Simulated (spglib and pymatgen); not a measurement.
The cell below is in an arbitrary setting: basis, origin, orientation and order of atoms are not standard.

```
KSi2HO5
1.0
    0.00000     8.26638     0.00000
    0.00000     8.26638    -4.81117
  -12.66689     0.00000     4.81117
H K O Si
4 4 20 8
Cartesian
 -2.39151  10.92121  -2.46722
 -8.72495   6.78802  -0.06163
 -8.72495  10.92121  -0.06163
 -2.39151   6.78802  -2.46722
 -9.21212   8.85462   2.16580
 -1.90434   4.72143  -0.23979
 -8.23779   4.72143   2.52211
 -2.87868   8.85462   0.11653
 -6.39285   8.85462  -0.48511
 -4.72361  12.98781  -2.89070
 -5.98270  11.33808  -1.24749
-11.05705  12.98781   0.36185
 -9.67674  10.96940  -0.80967
 -3.34330   6.73983  -1.71918
 -9.67674  15.00621  -0.80967
-11.46721  10.50434   1.12423
-12.31614   6.37115   3.52981
-12.31614   3.07170   3.52981
 -1.43972  10.87302  -3.21526
 -0.05941   8.85462  -2.04374
 -5.98270   6.37115  -1.24749
-11.46721   7.20489   1.12423
 -5.13376   7.20489   1.15810
 -7.77316  10.87302   0.68641
 -1.43972   6.83621  -3.21526
 -5.13376   2.23796   1.15810
 -3.34330  10.96940  -1.71918
 -7.77316   6.83621   0.68641
 -0.02698   7.29987  -2.59202
 -6.36043   7.29987   0.06317
 -0.02698  10.40936  -2.59202
 -4.75604  11.43306  -2.34241
 -4.75604  14.54255  -2.34241
-11.08948  11.43306  -0.18643
 -6.36043  10.40936   0.06317
-11.08948  14.54255  -0.18643
```

Task: What is the symmetry of this crystal? Give space group, standard cell and sites.

Result: Orthorhombic, point group mmm, Pearson symbol oP36; the primitive cell holds 36 atoms. Sites, in one of the equivalent choices of origin:

Space group Pnma (No. 62); a = 12.667 Å, b = 8.266 Å, c = 4.811 Å, α = 90.00°, β = 90.00°, γ = 90.00°

| atom | site | symmetry | x | y | z |
|---|---|---|---|---|---|
| K | 4c | .m. | 0.0385 | 0.7500 | 0.4630 |
| Si | 8d | 1 | 0.1867 | 0.0619 | 0.9741 |
| H | 4a | -1 | 0.0000 | 0.0000 | 0.0000 |
| O | 8d | 1 | 0.2165 | 0.5504 | 0.2465 |
| O | 8d | 1 | 0.0751 | 0.0058 | 0.8445 |
| O | 4c | .m. | 0.1841 | 0.2500 | 0.0880 |

Structure: Materials Project mp-1203642, relaxed with DFT. Analysis: spglib and pymatgen, 0.01 Å.
